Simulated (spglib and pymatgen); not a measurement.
A powder of NdAl2Cu9 is tetragonal.

Simulated powder pattern, Co Kα, λ = 1.79026 Å (kinematic, ideal powder, no thermal factors, no anomalous dispersion; the 18 strongest lines at most, above 1 %, up to 2θ = 90°):

```tsv
2θ (°)	I/Imax (%)
29.14	15
34.87	14
34.91	16
37.97	8.3
40.78	25
46.06	14
46.10	100
46.88	79
49.43	27
53.24	20
54.05	9.2
55.44	38
57.64	18
62.58	10
71.69	11
71.72	13
79.19	9.4
86.53	30
```

Q: Assign Miller indices and find the cell.

A: Centring I, a = b = 10.0634 Å, c = 6.5734 Å, α = β = γ = 90.00°. Lines: 29.14° (220), 34.87° (301), 34.91° (112), 37.97° (202), 40.78° (321), 46.06° (411), 46.10° (312), 46.88° (420), 49.43° (103), 53.24° (402), 54.05° (213), 55.44° (501)+(431), 57.64° (422), 62.58° (323), 71.69° (541), 71.72° (532), 79.19° (701), 86.53° (552)+(712). The structure behind the pattern has space group I4₁/amd, origin choice 1 (No. 141); the lines alone need not fix it.

The structure is the DFT-relaxed one (GGA, GGA+U or r2SCAN) of Materials Project entry mp-973410. (spglib and pymatgen; tolerance 0.01 Å.)
